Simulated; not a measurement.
**CdO structure problem**

```
CdO
1.0
    0.00000     2.56709     2.56709
    2.56709     0.00000     2.56709
    2.56709     2.56709     0.00000
O Cd
1 1
Direct
  0.25000   0.25000   0.25000
  0.00000   0.00000   0.00000
```

Task: Give the reciprocal lattice vectors (with 2π) and the volume of the Brillouin zone.

Result: rows in 1/Å:
```
-1.2238   1.2238   1.2238
 1.2238  -1.2238   1.2238
 1.2238   1.2238  -1.2238
```

Zone volume 7.331 Å⁻³.

Task: Reduce the Γ-centred 11×11×11 Monkhorst–Pack mesh by symmetry and time reversal: how many points are left?

Result: 56 of 1331.

Relaxed structure: PBE, not spin-polarised, no dispersion term. These elements were put into this structure type; it need not be a real phase. Analysis: spglib and pymatgen, 0.01 Å.
